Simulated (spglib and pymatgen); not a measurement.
Er2MgCu2 in P4/mbm

Space group P4/mbm (No. 127); a = b = 7.540 Å, c = 3.628 Å, α = β = γ = 90.00°

```tsv
atom	site	symmetry	x	y	z
Er	4h	m.2m	0.3298	0.1702	0.5000
Mg	2a	4/m..	0.0000	0.0000	0.0000
Cu	4g	m.2m	0.1223	0.3777	0.0000
```

Problem. Expand the sites to the full conventional cell.

Solution. 10 atoms, in fractional coordinates:

```json
[
 {"atom": "Er", "x": "0.1702", "y": "0.6702", "z": "0.5000"},
 {"atom": "Er", "x": "0.3298", "y": "0.1702", "z": "0.5000"},
 {"atom": "Er", "x": "0.6702", "y": "0.8298", "z": "0.5000"},
 {"atom": "Er", "x": "0.8298", "y": "0.3298", "z": "0.5000"},
 {"atom": "Mg", "x": "0.0000", "y": "0.0000", "z": "0.0000"},
 {"atom": "Mg", "x": "0.5000", "y": "0.5000", "z": "0.0000"},
 {"atom": "Cu", "x": "0.1223", "y": "0.3777", "z": "0.0000"},
 {"atom": "Cu", "x": "0.3777", "y": "0.8777", "z": "0.0000"},
 {"atom": "Cu", "x": "0.6223", "y": "0.1223", "z": "0.0000"},
 {"atom": "Cu", "x": "0.8777", "y": "0.6223", "z": "0.0000"}
]
```

The structure is the DFT-relaxed one (GGA, GGA+U or r2SCAN) of Materials Project entry mp-1205745. Analysis: spglib and pymatgen, 0.01 Å.
